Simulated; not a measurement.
A self-consistent single point of the (001) slab of In (cut from a parent of space group no. 139; 4 atoms in the cell) with the unnamed code

Computed with PBE (plane waves, PAW; the unnamed code).

The input file:

Input for the unnamed code:
```yaml
crystal:
  lattice:
    - [3.259470, 0.000000, 0.000000]
    - [0.000000, 3.259470, 0.000000]
    - [0.000000, 0.000000, 19.478800]
  atoms:
    - { symbol: In, position_ang: [-0.023752, 0.009127, 8.487907] }
    - { symbol: In, position_ang: [1.622339, 1.628288, 6.020215] }
    - { symbol: In, position_ang: [0.016512, -0.016112, 13.439145] }
    - { symbol: In, position_ang: [1.644370, 1.638171, 11.010431] }
basis:
  ecutwfc: 420.0 eV
kpoints:
  mp_grid:
    grid: [7, 7, 1]
hamiltonian:
  xc: pbe
  pseudopotentials:
    kind: paw
scf:
  occupations:
    method: cold
    width: 0.1 eV
output:
  forces: true
  eigenvalues: true
  stress: true
```

Output, abridged:

```
WARN dft: RAYON_NUM_THREADS=1 ignored (pool sized by the plan → 1); use --threads N
Pseudopotentials: kind: paw
Pseudopotential: In, paw, valence charge 13
Crystal: 4 atoms, lattice volume = 206.946 Å³
Basis set: ecut = 420 eV, 4081 PW (Γ), exchange–correlation on 48×48×270 points (8 copies of the dense FFT grid, shifted against one another)
Bands: 32, of which v1, the nominal top of the filled ones, is band 26 counted from 1 (25 counted from 0)
Symmetry: 1 space group operations
Space group: P1 (ITA 1), of the structure as read, at distance tolerance 5.9e-5 Å
k-points: 25 of 49 (time reversal used)
Initial density: superposition of atomic densities (neutral atoms: chi_scale 0, normalization atom), corrected by the library's trained network
Initial wavefunctions: pseudopotential atomic-orbital guess
Eigensolver: davidson
Functional: x = pbe(κ = 0.804, μ = 0.2195149727645171), c = pbe(β = 0.06672455060314922)
SCF iter   1: F=—  HF=-22390.972826 eV  |F-HF|=—  |Δ(HF+E_count)|=         —  Δρ=1.41e-3  dr2=2.09e-2  ethr=1.77e-3  ⟨swp⟩=6.2  Hψ=3321  notcnv=0
all-band conjugate gradients solve this SCF's bands
preconditioner: auto → LDOS
SCF iter   2: F=—  HF=-22390.967854 eV  |F-HF|=—  |Δ(HF+E_count)|=   4.97e-3  S|Δr|=    0.00e0  Δρ=1.15e-3  dr2=5.44e-3  ethr=4.03e-5  ⟨swp⟩=2.0  Hψ=1692  notcnv=0  defer=14
SCF iter   3: F=—  HF=-22390.966811 eV  |F-HF|=—  |Δ(HF+E_count)|=   1.04e-3  S|Δr|=    0.00e0  Δρ=4.62e-4  dr2=2.08e-3  ethr=1.05e-5  ⟨swp⟩=2.0  Hψ=1454  notcnv=0  defer=14
SCF iter   4: F=—  HF=-22390.966624 eV  |F-HF|=—  |Δ(HF+E_count)|=   1.87e-4  S|Δr|=    0.00e0  Δρ=2.32e-4  dr2=3.33e-4  ethr=4.00e-6  ⟨swp⟩=1.3  Hψ=787  notcnv=0  defer=14
SCF iter   5: F=—  HF=-22390.966588 eV  |F-HF|=—  |Δ(HF+E_count)|=   3.66e-5  S|Δr|=    0.00e0  Δρ=5.99e-5  dr2=5.42e-5  ethr=6.41e-7  ⟨swp⟩=2.3  Hψ=1396  notcnv=0  defer=14
SCF iter   6: F=—  HF=-22390.966622 eV  |F-HF|=—  |Δ(HF+E_count)|=   3.42e-5  S|Δr|=    0.00e0  Δρ=1.50e-5  dr2=2.23e-6  ethr=1.04e-7  ⟨swp⟩=1.4  Hψ=802  notcnv=0  defer=14
SCF iter   7: F=—  HF=-22390.966622 eV  |F-HF|=—  |Δ(HF+E_count)|=   1.61e-8  S|Δr|=    0.00e0  Δρ=6.71e-6  dr2=2.26e-7  ethr=4.29e-9  ⟨swp⟩=2.6  Hψ=1208  notcnv=0  defer=14
SCF iter   8: F=-22390.966622 eV  HF=-22390.966622 eV  |F-HF|=1.55e-8  |Δ(HF+E_count)|=   4.89e-9  S|Δr|=    0.00e0  Δρ=1.80e-6  dr2=4.83e-8  ethr=1.92e-10  ⟨swp⟩=10.2  Hψ=3667  notcnv=0
SCF 1 converged in 8 iterations: F = -22390.966622 eV  dr2 = 4.83e-8
SCF converged after 8 iterations
Stability not checked (fill_not_monotonic)
Free energy (F): -22390.966622 eV
Harris-Foulkes:  -22390.966622 eV  (|F-HF|=1.55e-8)
Internal energy: -22390.958541 eV  (E = F + TS)
E sigma→0 (E₀):  -22390.963928 eV
Entropy (-TS):   -0.008081 eV (-2.020 meV/atom)
Fermi energy:    3.340640 eV
--- Per-component energies (eV) ---
  E_band       = -453.199796
  E_kinetic    = 963.012474
  E_local      = -23202.944194  (includes V_loc(G=0)·N_el)
  E_nonlocal   = 1463.915998
  E_hartree    = 10957.807893
  E_xc         = -862.620404
  E_vxc        = -397.930445  (∫ρ·V_xc dr)
  E_paw        = -16607.916900  (= ΣΔE_a)
  E_vpaw       = -1194.868042  (= ΣTr[D̂ρ^β])
  E_aug_tail   = 0.000102  (compensation charges beyond the density's cutoff)
  E_ewald      = 4897.786491
  E_smearing   = -0.008081  (= −TS)
  E_closure    = -0.000000  (closes the sum)
  Σ components = -22390.966622   (vs F -22390.966622, Δ=0.00e0)
--- Forces (eV/Å), atoms counted from 1 ---
  atom   1  In     0.01037534    -0.00122826     0.27868932
  atom   2  In    -0.00589633     0.00175073    -0.18461363
  atom   3  In     0.00179808     0.00677595     0.24213306
  atom   4  In    -0.00627711    -0.00729847    -0.33622687
  max |Σ_I F_I| component: 1.81e-5 eV/Å
--- Stress (GPa, compression-positive) ---
       -0.455527       0.000045       0.005892
        0.000045      -0.455310       0.008377
        0.005892       0.008377       0.622838
  P = ⅓ Tr σ = -0.0960 GPa (-0.960 kbar)
  The stress holds the Pulay correction. Without it, at fixed plane waves, as pw.x and ABINIT print it: P = -0.1178 GPa
--- Band table (eV; the first three rows and the last of 25) ---
  k-point 0: bands = ["-11.5505", "-11.5129", "-11.4507", "-11.4228", "-11.4113", "-11.3823", "-11.2887", "-11.2631", "-11.2630", "-11.2247", "-11.2065", "-11.2063", "-11.1024", "-11.0927", "-11.0926", "-11.0809", "-11.0431", "-11.0199", "-11.0058", [...]
  k-point 1: bands = ["-11.5057", "-11.4727", "-11.4151", "-11.3860", "-11.3774", "-11.3542", "-11.2911", "-11.2580", "-11.2518", "-11.2413", "-11.2115", "-11.1880", "-11.1359", "-11.1209", "-11.1167", "-11.0700", "-11.0683", "-11.0510", "-11.0341", [...]
  k-point 2: bands = ["-11.4399", "-11.4189", "-11.3737", "-11.3497", "-11.3317", "-11.3224", "-11.2872", "-11.2334", "-11.2319", "-11.2272", "-11.2219", "-11.1915", "-11.1596", "-11.1298", "-11.1063", "-11.1041", "-11.1030", "-11.0932", "-11.0402", [...]
  k-point 24: bands = ["-11.3675", "-11.3561", "-11.3484", "-11.3389", "-11.3351", "-11.3193", "-11.3008", "-11.2945", "-11.2609", "-11.2551", "-11.2155", "-11.2117", "-11.1344", "-11.1206", "-11.0983", "-11.0860", "-11.0577", "-11.0378", [...]
```

The run converged in 8 iterations.

The starting cell comes from a database of computed structures (which also holds hypothetical and non-ambient phases and stackings), without a prior relaxation at this level. The slab is cut from that crystal, and its faces are unrelaxed. Its atoms were displaced at random.
